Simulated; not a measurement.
A user runs the unnamed code on HfN (P1, 2 atoms in the cell) and asks whether the run is sound. The aim is a self-consistent single point with DFT, PBE, plane waves, default PAW files.

Cell that was meant: a = 3.1903 Å, b = 3.1903 Å, c = 3.1903 Å, α = 60.00°, β = 60.00°, γ = 60.00°.

Part of the input:

Input for the unnamed code:
```yaml
  atoms:
    - { symbol: Hf, position: [-0.001118, -0.003650, 0.003777] }
    - { symbol: N, position: [0.501118, 0.503650, 0.496223] }
basis:
  ecutwfc: 60
kpoints:
  mp_grid:
    grid: [13, 13, 13]
```

Log, with long lists cut:

```
   [... lines left out ...]
Symmetry: 1 space group operations
Space group: P1 (ITA 1), of the structure as read, at distance tolerance 2.8e-5 Å
k-points: 1099 of 2197 (time reversal used)
Initial density: superposition of atomic densities (neutral atoms: chi_scale 0, normalization atom), corrected by the library's trained network
Initial wavefunctions: pseudopotential atomic-orbital guess
Eigensolver: davidson
Functional: x = pbe(κ = 0.804, μ = 0.2195149727645171), c = pbe(β = 0.06672455060314922)
SCF iter   1: F=—  HF=-15655.049279 eV  |F-HF|=—  |Δ(HF+E_count)|=         —  Δρ=2.71e0  dr2=1.44e3  ethr=1.77e-3  ⟨swp⟩=1.0  Hψ=26702  notcnv=0
all-band conjugate gradients solve this SCF's bands
preconditioner: auto → LDOS
SCF iter   2: F=—  HF=-13980.470679 eV  |F-HF|=—  |Δ(HF+E_count)|=    1.67e3  S|Δr|=    0.00e0  Δρ=5.59e-1  dr2=1.02e2  ethr=1.77e-3  ⟨swp⟩=1.3  Hψ=30679  notcnv=0
   [... lines left out ...]
SCF iter   6: F=—  HF=-13899.419301 eV  |F-HF|=—  |Δ(HF+E_count)|=   1.13e-4  S|Δr|=    0.00e0  Δρ=1.45e-4  dr2=5.97e-6  ethr=6.97e-7  ⟨swp⟩=1.8  Hψ=23980  notcnv=0
SCF iter   7: F=—  HF=-13899.474308 eV  |F-HF|=—  |Δ(HF+E_count)|=   5.50e-2  S|Δr|=    0.00e0  Δρ=2.51e-5  dr2=7.86e-8  ethr=3.23e-10  ⟨swp⟩=3.1  Hψ=88186  notcnv=0
SCF iter   8: F=-13899.474308 eV  HF=-13899.474308 eV  |F-HF|=1.74e-9  |Δ(HF+E_count)|=   3.18e-8  S|Δr|=    0.00e0  Δρ=5.03e-6  dr2=2.81e-9  ethr=2.54e-10  ⟨swp⟩=2.2  Hψ=59617  notcnv=0
SCF 1 converged in 8 iterations: F = -13899.474308 eV  dr2 = 2.81e-9
Stability not checked (fill_not_monotonic)
Free energy (F): -13899.474308 eV
Internal energy: -13899.473191 eV  (E = F + TS)
E sigma→0 (E₀):  -13899.473936 eV
Entropy (-TS):   -0.001117 eV (-0.559 meV/atom)
Fermi energy:    31.010675 eV
--- Forces (eV/Å), atoms counted from 1 ---
  atom   1  Hf    -0.01028869    -0.21735689     0.39736806
  atom   2  N      0.01017800     0.21511386    -0.39320776
--- Stress (GPa, compression-positive) ---
   -23993.640650      -0.003108       0.006009
       -0.003108  -23992.884648       0.129770
        0.006009       0.129770  -23991.113287
  P = ⅓ Tr σ = -23992.5462 GPa (-239925.462 kbar)
  The stress holds no Pulay correction (an occupied level lies too near the plane-wave cutoff): it is that at fixed plane waves, as pw.x and ABINIT print it
```

Question: Can these results be used? Check the input.

Answer: The run is not sound. The fault is this: a cutoff meant in Ry typed as a bare number, read as eV. A bare number is read in the key's own unit, and eV, Ry (13.6 eV) and Ha (27.2 eV) lie far apart, so the setting ends up far from the one that was meant. To fix it, convert the value to the unit that the key expects. The run converged in 8 iterations without an error; against the sound input the free energy rises by 1100 eV/atom, the pressure goes from 6.67 to -23990 GPa and the largest force goes from 0.305 to 0.453 eV/Å.

The sound input it was made from differs as follows (other fixes are possible):
```diff
-basis:
-  ecutwfc: 60
```

With that input, the run converged in 6 iterations: free energy E − TS (on the zero of these files) -16108.6729 eV; Fermi level (on the code's own zero) 24.06 eV; pressure 6.67 GPa; largest force (vector length) 0.305 eV/Å (DFT, PBE, plane waves, default PAW files).

On the sound input: the starting cell comes from a database of computed structures (which also holds hypothetical and non-ambient phases and stackings), without a prior relaxation at this level. Its atoms were displaced at random from the sites of space group no. 225. Spin-orbit coupling is off. With a pressure of about 7 GPa the cell is away from its equilibrium volume at this level. The unnamed code's pressure includes its estimate of the finite-basis (Pulay) stress. Without the estimate this run gives 6.17 GPa.
